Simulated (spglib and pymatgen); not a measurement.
## CeRh2 in Fd-3m

Space group Fd-3m, origin choice 1 (No. 227); a = 7.569 Å, b = 7.569 Å, c = 7.569 Å, α = 90.00°, β = 90.00°, γ = 90.00°

```
atom  site  symmetry       x       y       z
----  ----  --------  ------  ------  ------
Ce      8a      -43m  0.0000  0.0000  0.0000
Rh     16d      .-3m  0.6250  0.6250  0.6250
```

Problem. Do the factor-group analysis of the Γ-point phonons.

Solution. Point group m-3m, 6 atoms in the primitive cell, 18 modes. Γ = T2g + A2u + Eu + 3T1u + T2u. Acoustic: T1u. IR active: 2T1u. Raman active: T2g. Silent: A2u + Eu + T2u. (Labels as in phonopy's character tables, standard setting.)

Problem. Which tensor components does the point group allow?

Solution. 
- Point group = m-3m
- Centre of inversion = yes
- Chiral (Sohncke) group = no
- Spontaneous polarisation = forbidden
- Dielectric tensor = 1 independent; non-zero ε11, ε22, ε33
- Piezoelectric tensor = all zero
- Elastic tensor = 3 independent; non-zero C11, C12, C13, C22, C23, C33, C44, C55, C66

(Cartesian frame: a along x, b in the xy plane; Voigt indices.)

The structure is the DFT-relaxed one (GGA, GGA+U or r2SCAN) of Materials Project entry mp-951. (spglib and pymatgen; tolerance 0.01 Å.)
